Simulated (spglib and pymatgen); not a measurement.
**La$_{5}$S$_{4}$NO$_{2}$: a form to analyse**

```yaml
crystal:
  lattice:
    - [7.87057, -2.04853, 0.00000]
    - [7.87057, 2.04853, 0.00000]
    - [-3.23728, 0.00000, 16.52118]
  atoms:
    - { symbol: La, position: [0.87550, 0.87550, 0.97590] }
    - { symbol: La, position: [0.12450, 0.12450, 0.02410] }
    - { symbol: La, position: [0.51800, 0.51800, 0.16830] }
    - { symbol: La, position: [0.48200, 0.48200, 0.83170] }
    - { symbol: La, position: [0.76790, 0.76790, 0.20570] }
    - { symbol: La, position: [0.23210, 0.23210, 0.79430] }
    - { symbol: La, position: [0.57850, 0.57850, 0.59270] }
    - { symbol: La, position: [0.42150, 0.42150, 0.40730] }
    - { symbol: La, position: [0.85940, 0.85940, 0.58570] }
    - { symbol: La, position: [0.14060, 0.14060, 0.41430] }
    - { symbol: S, position: [0.67750, 0.67750, 0.90080] }
    - { symbol: S, position: [0.32250, 0.32250, 0.09920] }
    - { symbol: S, position: [0.84040, 0.84040, 0.75580] }
    - { symbol: S, position: [0.15960, 0.15960, 0.24420] }
    - { symbol: S, position: [0.95420, 0.95420, 0.28440] }
    - { symbol: S, position: [0.04580, 0.04580, 0.71560] }
    - { symbol: S, position: [0.78700, 0.78700, 0.40700] }
    - { symbol: S, position: [0.21300, 0.21300, 0.59300] }
    - { symbol: N, position: [0.57270, 0.57270, 0.45030] }
    - { symbol: N, position: [0.42730, 0.42730, 0.54970] }
    - { symbol: O, position: [0.99750, 0.99750, 0.08620] }
    - { symbol: O, position: [0.00250, 0.00250, 0.91380] }
    - { symbol: O, position: [0.63940, 0.63940, 0.09650] }
    - { symbol: O, position: [0.36060, 0.36060, 0.90350] }
```

Question: Convert this structure to an XYZ file.

Answer: 
```xyz
24
Lattice="7.8706 -2.0485 0.0000 7.8706 2.0485 0.0000 -3.2373 0.0000 16.5212" Properties=species:S:1:pos:R:3 pbc="T T T"
La    10.6221     0.0000    16.1230
La     1.8818     0.0000     0.3982
La     7.6091     0.0000     2.7805
La     4.8948     0.0000    13.7407
La    11.4217     0.0000     3.3984
La     1.0821     0.0000    13.1228
La     7.1875     0.0000     9.7921
La     5.3163     0.0000     6.7291
La    11.6319     0.0000     9.6765
La     0.8720     0.0000     6.8447
S      7.7485     0.0000    14.8823
S      4.7554     0.0000     1.6389
S     10.7821     0.0000    12.4867
S      1.7217     0.0000     4.0345
S     14.0995     0.0000     4.6986
S     -1.5957     0.0000    11.8226
S     11.0707     0.0000     6.7241
S      1.4332     0.0000     9.7971
N      7.5572     0.0000     7.4395
N      4.9467     0.0000     9.0817
O     15.4227     0.0000     1.4241
O     -2.9189     0.0000    15.0971
O      9.7525     0.0000     1.5943
O      2.7514     0.0000    14.9269
```

Structure: Materials Project mp-1019896, relaxed with DFT. Worked out with spglib and pymatgen to 0.01 Å.
